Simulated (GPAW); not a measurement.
# rock-salt (TiN)₁₋ₓ(TaN)ₓ at x = 0.875: the N K absorption edge, part 2 of 3

Aim: the N K edge in rock-salt (TiN)₁₋ₓ(TaN)ₓ at x = 0.875, one member of a composition series.

GPAW 26.7.0; X-ray absorption from dipole matrix elements to empty bands, plane-wave PAW PBE.

So far. Step 3 (The field without a hole): The mesh shows no gap, so the system is treated as a metal and the core electron is put at the Fermi level (neutral cell).

## (5) Spectrum with XCH, N atom 2

The holes are 6.1 Å apart. In GPAW the data set carries the hole's charge, so charge=0 means a charged cell and charge=-1 a neutral one. The excited electron is kept in the cell, where it fills the lowest empty states and screens the hole. After the field has converged, empty bands are computed with the density fixed and the dipole matrix elements are summed.

The absorber has 1 Ti at 2.15 Å, 2 Ta at 2.16 Å, 2 Ta at 2.17 Å and 1 Ta at 2.20 Å (distorted octahedral).

The input, xas.py:

```python
import numpy as np
from ase import Atoms
from ase.parallel import parprint, paropen
from gpaw import GPAW, PW, FermiDirac, Mixer, MixerDif, setup_paths
from gpaw.test import gen
setup_paths.insert(0, '.')
gen('N', name='fch1s', xcname='PBE', corehole=(1, 0, 1), write_xml=True)
from gpaw.mpi import world
world.barrier()

atoms = Atoms('TaNTaNTiNTaNTaNTaNTaNTaN',
    cell=[[0, 4.3275, 4.3275],
     [4.3275, 0, 4.3275],
     [4.3275, 4.3275, 0]],
    scaled_positions=[[0.0128844, 0.9761947, 0.0088864],
     [0.7577858, 0.2560849, 0.2263715],
     [0.9736786, 0.0098384, 0.5099457],
     [0.7603417, 0.2612751, 0.7595713],
     [0.0038421, 0.5056093, 0.0066934],
     [0.7336771, 0.7522921, 0.2517741],
     [0.0122024, 0.5111015, 0.4754868],
     [0.7579781, 0.7262084, 0.757521],
     [0.5104117, 0.0100966, 0.973884],
     [0.2505888, 0.2334223, 0.2509125],
     [0.5012484, 0.0046798, 0.5064854],
     [0.2254046, 0.2599081, 0.7591598],
     [0.4757965, 0.5112588, 0.010925],
     [0.2617372, 0.7622454, 0.2609933],
     [0.5104095, 0.4739112, 0.5087891],
     [0.2508768, 0.7493025, 0.7330935]],
    pbc=True)
atoms.calc = calc = GPAW(legacy_gpaw=True, mode=PW(500, force_complex_dtype=True), xc='PBE', setups={1: 'fch1s'},
    kpts={'size': (5, 5, 5), 'gamma': True}, occupations=FermiDirac(0.1),
    charge=-1, mixer=Mixer(0.1, 5, 50), maxiter=150,
    convergence={'density': 0.0001, 'eigenstates': 1e-6}, txt='scf.txt')
energy = atoms.get_potential_energy() + calc.get_reference_energy()
ef = calc.get_fermi_level()
out = dict(energy=energy, fermi=ef, forces=atoms.get_forces().tolist())
parprint(f'all-electron energy {energy:.4f} eV, Fermi level {ef:.4f} eV')
ev = np.array([[calc.get_eigenvalues(k, s) for k in range(len(calc.get_ibz_k_points()))] for s in range(calc.get_number_of_spins())])
out['homo'], out['lumo'], out['counts'] = ev[ev < ef].max(), ev[ev > ef].min(), sorted(set((ev < ef).sum((0, 2)).tolist()))
out['filled'] = (ev[:, 0] < ef).sum(1).tolist()

from ase.units import Ha
from gpaw.xas import dipole_matrix_elements
nb = int(calc.get_number_of_electrons() / 2) + 125
top, nb = nb, nb + 8 + nb // 12
nscf = calc.fixed_density(kpts={'size': (6, 6, 6), 'gamma': True}, nbands=nb,
    convergence={'bands': top, 'eigenstates': 5e-3}, maxiter=60, txt='nscf.txt')
cell = atoms.cell.array
ops = [cell.T @ U.T @ np.linalg.inv(cell.T) for U in nscf.wfs.kd.symmetry.op_scc]
E = np.arange(-6, 30, 0.1)
fwhm = np.interp(E, [4, 25], [0.9, 3.5])
Y, X, zero, highest = 0, 0, 1e9, 1e9
for spin in range(nscf.get_number_of_spins()):
    wfs = nscf.wfs
    mine = wfs.bd.get_slice()  # this rank's bands
    A = dipole_matrix_elements(wfs.setups[1])
    eps = np.zeros((wfs.kd.nibzkpts, nb))
    d = np.zeros((3, A.shape[1], wfs.kd.nibzkpts, nb), complex)
    for kpt in wfs.kpt_u:
        if kpt.s == spin and 1 in kpt.P_ani:
            eps[kpt.k, mine] = kpt.eps_n * Ha
            d[:, :, kpt.k, mine] = (kpt.weight * wfs.nspins / 2) ** 0.5 * np.inner(A, kpt.P_ani[1])
    world.sum(eps)
    world.sum(d)
    T = np.einsum('amkn,bmkn->abkn', d, d.conj()).real
    T = sum(np.einsum('ai,ijkn,bj->abkn', R, T, R) for R in ops) / len(ops)
    empty = eps > ef
    zero, highest = min(zero, eps[empty].min()), min(highest, eps[:, top - 1].min())
    lines = [(eps, T, empty)] if spin == 0 else lines + [(eps, T, empty)]
for eps, T, empty in lines:
    f = np.einsum('aakn->akn', T).reshape(3, -1)
    x = eps.ravel() - zero
    w = np.interp(x, E, fwhm) / 2.35482
    g = np.exp(-0.5 * ((E[:, None] - x) / w) ** 2) / (w * (2 * np.pi) ** 0.5)
    Y = Y + (f * empty.ravel()) @ g.T
    X = X + (f * ~empty.ravel()) @ g.T
out.update(E=E.round(2).tolist(), xas=Y.tolist(), xes=X.tolist(), zero=zero, valid=highest - zero, nk=len(eps), nb=nb)
for i in range(0, len(E), 10):
    parprint(f'{E[i]:7.2f}', *(f'{v:10.3e}' for v in Y[:, i]))
import json
with paropen('out.json', 'w') as f:
    json.dump(out, f)
```

Run with:

```bash
$ OMP_NUM_THREADS=1 mpirun -n 4 gpaw python xas.py
```

Numbers of over 12 decimals in the logs are rounded to 6 here.

The log of the run:

```text
Input parameters:
  charge: -1
  convergence: {density: 0.0001,
                eigenstates: 1e-06}
  kpts: {gamma: True,
         size: (5, 5, 5)}
  maxiter: 150
  mixer: {backend: pulay,
          beta: 0.1,
          method: separate,
          nmaxold: 5,
          weight: 50}
  mode: {ecut: 500.0,
         force_complex_dtype: True,
         name: pw}
  occupations: {fixmagmom: False,
                name: fermi-dirac,
                width: 0.1}
  setups: {1: fch1s}
  xc: PBE

Initialize ...

[... PAW data sets ...]

Reference energy: -3003864.617503  # eV

Spin-paired calculation

[... convergence settings ...]
Symmetries present (total): 1
  [... symmetry matrices ...]

125 k-points: 5 x 5 x 5 Monkhorst-Pack grid
63 k-points in the irreducible part of the Brillouin zone
       k-points in crystal coordinates                weights
   0:     0.00000000    0.00000000    0.00000000          1/125
   1:     0.00000000    0.00000000    0.20000000          2/125
   2:     0.00000000    0.00000000    0.40000000          2/125
   3:     0.00000000    0.20000000   -0.40000000          2/125
   4:     0.00000000    0.20000000   -0.20000000          2/125
   5:     0.00000000    0.20000000    0.00000000          2/125
   6:     0.00000000    0.20000000    0.20000000          2/125
   7:     0.00000000    0.20000000    0.40000000          2/125
   8:     0.00000000    0.40000000   -0.40000000          2/125
   9:     0.00000000    0.40000000   -0.20000000          2/125
          ...
  62:     0.40000000    0.40000000    0.40000000          2/125

Wave functions: Plane wave expansion
  Cutoff energy: 500.000 eV
  Number of coefficients (min, max): 4083, 4125
  Pulay-stress correction: 0.000000 eV/Ang^3 (de/decut=0.000000)
  Using FFTW library
  Wavefunction extrapolation:
    Improved wavefunction reuse through dual PAW basis

Occupation numbers: Fermi-Dirac:
  width: 0.1000  # eV

Eigensolver
   Davidson(niter=2)

Densities:
  Coarse grid: 32*32*32 grid
  Fine grid: 64*64*64 grid
  Total Charge: 0.000000

Density mixing:
  Method: separate
  Backend: pulay
  Linear mixing parameter: 0.1
  old densities: 5
  Width of damping distribution: 1.1
  Damping of long wavelength oscillations: 50

[... Hamiltonian set-up ...]
Number of atoms: 16
Number of atomic orbitals: 136
Number of bands in calculation: 91
Number of valence electrons: 144
Bands to converge: occupied

... initialized

Initializing position-dependent things.

Density initialized from atomic densities
Creating initial wave functions:
  91 bands from LCAO basis set

                     N
               N
           Ta   N
         N     Ta   N
              N
         Ta     Ta
          TaTa N
        N    Ta
       Ti

Atomic positions and initial magnetic moments

Positions:
   0 Ta     4.262938    0.094213    4.280240    ( 0.0000,  0.0000,  0.0000)
   1 N      2.087830    4.258941    4.387525    ( 0.0000,  0.0000,  0.0000)
   2 Ta     2.249366    6.420384    4.256170    ( 0.0000,  0.0000,  0.0000)
   3 N      4.417713    6.577424    4.421047    ( 0.0000,  0.0000,  0.0000)
   4 Ti     2.216990    0.045592    2.204651    ( 0.0000,  0.0000,  0.0000)
   5 N      4.345096    4.264540    6.430532    ( 0.0000,  0.0000,  0.0000)
   6 Ta     4.269461    2.110475    2.264598    ( 0.0000,  0.0000,  0.0000)
[...]
13 N      4.428065    2.262116    4.431285    ( 0.0000,  0.0000,  0.0000)
  14 Ta     4.252636    4.410582    4.259648    ( 0.0000,  0.0000,  0.0000)
  15 N      6.415069    4.258131    4.328276    ( 0.0000,  0.0000,  0.0000)

Unit cell:
           periodic     x           y           z      points  spacing
  1. axis:    yes    0.000000    4.327500    4.327500    32     0.1562
  2. axis:    yes    4.327500    0.000000    4.327500    32     0.1562
  3. axis:    yes    4.327500    4.327500    0.000000    32     0.1562

  Lengths:   6.120009   6.120009   6.120009
  Angles:   60.000000  60.000000  60.000000

Effective grid spacing dv^(1/3) = 0.1704

iter:   1  -187.011408
iter:   2  -176.929309   -0.56  -1.01
iter:   3  -167.901556   -0.06  -1.13
iter:   4  -168.101062   -0.93  -1.47
iter:   5  -168.202557   -1.71  -1.53
iter:   6  -168.318613   -1.18  -1.62
iter:   7  -168.178874   -2.28  -2.21
iter:   8  -168.182488   -2.51  -2.35
iter:   9  -168.161988c  -2.65  -2.43
iter:  10  -168.161028c  -3.48  -2.93
iter:  11  -168.159718c  -4.06  -3.02
iter:  12  -168.159383c  -4.66  -3.22
iter:  13  -168.159288c  -5.00  -3.35
iter:  14  -168.159284c  -5.22  -3.58
iter:  15  -168.159271c  -5.76  -3.83
iter:  16  -168.159272c  -6.27c -4.01c

Converged after 16 iterations.

Dipole moment: (-0.535782, -0.541509, -0.631561) |e|*Ang

Energy contributions relative to reference atoms: (reference = -3003864.617503)

Kinetic:       +196.693386
Potential:     -188.365611
External:        +0.000000
XC:            -174.832324
Entropy (-ST):   -0.179532
Local:           -1.564957
SIC:             +0.000000
--------------------------
Free energy:   -168.249039
Extrapolated:  -168.159272

Showing only first 2 kpts
 Kpt  Band  Eigenvalues  Occupancy
  0    70     16.16035    0.00964
  0    71     16.19602    0.00676
  0    72     16.55737    0.00018
  0    73     17.05871    0.00000

  1    70     15.56969    1.28033
  1    71     16.29315    0.00256
  1    72     16.32809    0.00181
[...]
Fermi level: 15.62730

No gap
No difference between direct/indirect transitions

Forces in eV/Ang:
  0 Ta   -1.40785    0.09303   -0.20855
  1 N    -0.51336   -0.49629    0.65980
  2 Ta    0.16554    0.81881   -0.13435
  3 N     0.21917    0.24405    0.00676
  4 Ti    0.16812    0.13031    1.11487
  5 N    -0.06155   -0.03840   -0.04411
  6 Ta    0.07809    0.05415   -0.04068
[...]
13 N    -0.00775   -0.02612    0.01238
 14 Ta    0.81286    0.15290   -0.10290
 15 N     0.15798    0.12808    0.08479
Scalar-relativistic atomic PBE calculation for N (Nitrogen, Z=7)
Core hole in 1s state (1s occupation: 1.0)
300 radial gridpoints.
|------------------------------------------------|
|------------------------------------------------|
[... the atom generator's iteration count ...]

Energy contributions:
-------------------------
Kinetic:      +38.893141
XC:            -4.740592
Potential:    -73.160590
-------------------------
Total:        -39.008042

state      eigenvalue         ekin         rmax
-----------------------------------------------
1s^1.0 :   -16.784323    23.680985        0.144
2s^2.0 :    -1.344151     3.188451        0.910
2p^3.0 :    -0.921356     2.945085        0.787
-----------------------------------------------
(units: Bohr and Hartree)

Generating PAW setup
Kinetic energy of the core from tauc = 23.696066
Cutoffs:
rc(s)=1.140
rc(p)=1.000
rc(d)=1.090
rc(vbar)=1.120
rc(comp)=1.090
rc(nct)=1.140

Kinetic energy of the core states: 23.680985
Charge: 1.0
Core electrons: 1.0
Valence electrons: 5.0
Pseudo-core charge: 0.003697
Shape function alpha=8.417
Pseudo-electron charge 4.916039
state    eigenvalue         norm
--------------------------------
2s(2) :    -1.344151     1.101188
*s    :    -0.344151
2p(3) :    -0.921356     0.903322
*p    :     0.078644
*d    :     0.000000
--------------------------------

Diagonalizing with gridspacing h=0.050

state   all-electron     PAW
-------------------------------
2s:      -1.344151    -1.345632
2p:      -0.921356    -0.925433
*d:                   -0.065555
*f:                   -0.013847
-------------------------------
all-electron energy -3004032.7768 eV, Fermi level 15.6273 eV
[...]
27.00  1.130e-04  1.119e-04  1.235e-04
  28.00  1.198e-04  1.187e-04  1.384e-04
  29.00  1.229e-04  1.222e-04  1.424e-04
```

The job ended after 7.9 min (4 MPI ranks of Intel Xeon Platinum 8488C (Sapphire Rapids), shared host; peak memory 1.2 GiB; 31 min of CPU time).

The N K spectrum, N atom 2, excited-electron core hole (neutral cell) (energy from the lowest empty level; intensity scaled to a mean of 1 over the first 20 eV):

```tsv
E (eV)	isotropic	ε ∥ x	ε ∥ y	ε ∥ z
-2.0	0.00	0.00	0.00	0.00
-1.5	0.00	0.00	0.00	0.00
-1.0	0.00	0.00	0.00	0.00
-0.5	0.09	0.09	0.09	0.10
0.0	0.49	0.49	0.48	0.51
0.5	0.97	0.94	0.94	1.02
1.0	1.41	1.19	1.20	1.85
1.5	1.90	1.44	1.45	2.80
2.0	1.92	1.55	1.56	2.65
2.5	1.79	1.68	1.69	1.99
3.0	1.65	1.69	1.74	1.50
3.5	1.37	1.48	1.53	1.10
4.0	1.36	1.49	1.48	1.11
4.5	1.39	1.50	1.45	1.23
5.0	1.42	1.45	1.41	1.41
5.5	1.49	1.46	1.45	1.55
6.0	1.53	1.64	1.64	1.31
6.5	1.55	1.92	1.90	0.82
7.0	1.45	1.90	1.87	0.57
7.5	1.23	1.58	1.56	0.56
8.0	1.17	1.38	1.37	0.74
8.5	1.21	1.32	1.32	1.00
9.0	1.14	1.17	1.17	1.09
9.5	1.04	1.04	1.05	1.04
10.0	1.07	1.07	1.09	1.04
10.5	1.17	1.19	1.20	1.12
11.0	1.20	1.22	1.22	1.15
11.5	1.10	1.10	1.10	1.10
12.0	0.94	0.90	0.91	1.02
12.5	0.81	0.72	0.73	0.97
13.0	0.70	0.59	0.59	0.91
13.5	0.61	0.51	0.51	0.82
14.0	0.55	0.46	0.46	0.72
14.5	0.51	0.44	0.44	0.65
15.0	0.50	0.44	0.45	0.62
15.5	0.51	0.46	0.47	0.61
16.0	0.51	0.47	0.48	0.58
16.5	0.48	0.46	0.46	0.51
17.0	0.41	0.41	0.41	0.42
17.5	0.34	0.34	0.34	0.33
18.0	0.28	0.29	0.29	0.27
18.5	0.25	0.26	0.26	0.24
19.0	0.25	0.26	0.26	0.24
19.5	0.27	0.28	0.28	0.25
20.0	0.29	0.30	0.30	0.27
20.5	0.31	0.33	0.32	0.29
21.0	0.34	0.35	0.35	0.32
21.5	0.37	0.38	0.38	0.36
22.0	0.42	0.42	0.42	0.42
22.5	0.49	0.49	0.48	0.50
23.0	0.57	0.56	0.56	0.59
23.5	0.66	0.65	0.65	0.69
24.0	0.75	0.73	0.73	0.78
24.5	0.81	0.80	0.80	0.85
25.0	0.86	0.85	0.85	0.89
25.5	0.89	0.88	0.88	0.91
26.0	0.92	0.90	0.90	0.94
26.5	0.95	0.93	0.92	0.99
27.0	0.98	0.96	0.95	1.05
27.5	1.03	0.99	0.98	1.11
28.0	1.06	1.01	1.01	1.17
28.5	1.09	1.03	1.03	1.21
29.0	1.09	1.04	1.03	1.21
29.5	1.08	1.03	1.03	1.17
```

Main maxima below 24 eV (height): 1.7 eV (1.97), 6.4 eV (1.55), 8.5 eV (1.21) and 10.9 eV (1.20). A K edge sees empty p states; the first features are N p mixed into the empty d states of the Ta and Ti neighbours, and the broad ones above probably into the cations' higher empty bands.

The total-energy difference is 406.17 eV. One term is added: -7.82 eV, since the hole is spin-paired here and a spin-polarised one costs that much less in the free atom (computed apart). The photon energy is then 398.35 eV. The functional leaves an error of a few eV in such absolute values.

## (6) Reference energy of the cell

The absorbing element, whose data set is made anew, changes for the next run, so it gets a reference energy of its own.

The input, scf.py:

```python
import numpy as np
from ase import Atoms
from ase.parallel import parprint, paropen
from gpaw import GPAW, PW, FermiDirac, Mixer, MixerDif, setup_paths
from gpaw.test import gen
setup_paths.insert(0, '.')
gen('Ti', name='nch1s', xcname='PBE', corehole=(1, 0, 0), write_xml=True)
from gpaw.mpi import world
world.barrier()

atoms = Atoms('TaNTaNTiNTaNTaNTaNTaNTaN',
    cell=[[0, 4.3275, 4.3275],
     [4.3275, 0, 4.3275],
     [4.3275, 4.3275, 0]],
    scaled_positions=[[0.0128844, 0.9761947, 0.0088864],
     [0.7577858, 0.2560849, 0.2263715],
     [0.9736786, 0.0098384, 0.5099457],
     [0.7603417, 0.2612751, 0.7595713],
     [0.0038421, 0.5056093, 0.0066934],
     [0.7336771, 0.7522921, 0.2517741],
     [0.0122024, 0.5111015, 0.4754868],
     [0.7579781, 0.7262084, 0.757521],
     [0.5104117, 0.0100966, 0.973884],
     [0.2505888, 0.2334223, 0.2509125],
     [0.5012484, 0.0046798, 0.5064854],
     [0.2254046, 0.2599081, 0.7591598],
     [0.4757965, 0.5112588, 0.010925],
     [0.2617372, 0.7622454, 0.2609933],
     [0.5104095, 0.4739112, 0.5087891],
     [0.2508768, 0.7493025, 0.7330935]],
    pbc=True)
atoms.calc = calc = GPAW(legacy_gpaw=True, mode=PW(500, force_complex_dtype=True), xc='PBE', setups={4: 'nch1s'},
    kpts={'size': (5, 5, 5), 'gamma': True}, occupations=FermiDirac(0.1),
    charge=0, mixer=Mixer(0.1, 5, 50), maxiter=150,
    convergence={'density': 0.0001, 'eigenstates': 1e-6}, txt='scf.txt')
energy = atoms.get_potential_energy() + calc.get_reference_energy()
ef = calc.get_fermi_level()
out = dict(energy=energy, fermi=ef, forces=atoms.get_forces().tolist())
parprint(f'all-electron energy {energy:.4f} eV, Fermi level {ef:.4f} eV')
ev = np.array([[calc.get_eigenvalues(k, s) for k in range(len(calc.get_ibz_k_points()))] for s in range(calc.get_number_of_spins())])
out['homo'], out['lumo'], out['counts'] = ev[ev < ef].max(), ev[ev > ef].min(), sorted(set((ev < ef).sum((0, 2)).tolist()))
out['filled'] = (ev[:, 0] < ef).sum(1).tolist()
import json
with paropen('out.json', 'w') as f:
    json.dump(out, f)
```

Run with:

```bash
$ OMP_NUM_THREADS=1 mpirun -n 4 gpaw python scf.py
```

The log of the run:

```text
Input parameters:
  convergence: {density: 0.0001,
                eigenstates: 1e-06}
  kpts: {gamma: True,
         size: (5, 5, 5)}
  maxiter: 150
  mixer: {backend: pulay,
          beta: 0.1,
          method: separate,
          nmaxold: 5,
          weight: 50}
  mode: {ecut: 500.0,
         force_complex_dtype: True,
         name: pw}
  occupations: {fixmagmom: False,
                name: fermi-dirac,
[...]
4s(2) :    -0.164137     0.992018
3p(6) :    -1.428160     0.433832
4p(0) :    -0.053893     0.982293
3d(2) :    -0.156485     0.588344
*d    :     0.843515
--------------------------------

Diagonalizing with gridspacing h=0.050

state   all-electron     PAW
-------------------------------
3s:      -2.301366    -2.301666
3p:      -1.428160    -1.428851
3d:      -0.156485    -0.156983
*f:                    0.063889
-------------------------------
all-electron energy -3004438.9425 eV, Fermi level 15.5061 eV
[key lines of the parts left out:]
Converged after 16 iterations.
Dipole moment: (-0.309295, -0.542967, -0.617969) |e|*Ang
Free energy:   -154.147834
Fermi level: 15.50612
```

Run time: 2.3 min. Hardware: 4 MPI ranks; peak memory 0.46 GiB.

Reference energy: -3004438.942 eV with the cores included.

[end of part 2 of 3]

[Banner, clock and machine lines of the logs are left out without a mark of their own.]

[Logs are printed without paths, hosts, clocks, repeated set-up lines and the standing remarks that a program may print on its own settings, such as how far it seeks lower states.]

[Hosts, paths, dates, database ids (printed as entryN), source tags and the programs' standing remarks are cut or masked in the printed files.]

[Lists of maxima count a maximum above −3 eV only where it reaches 4 % of the highest in the window and stands out from its surroundings by 2 % of it (1.5 % where it reaches 55 %); shoulders and weaker maxima are passed over, and of the rest the first, up to two pre-edge ones and the few strongest are named.]
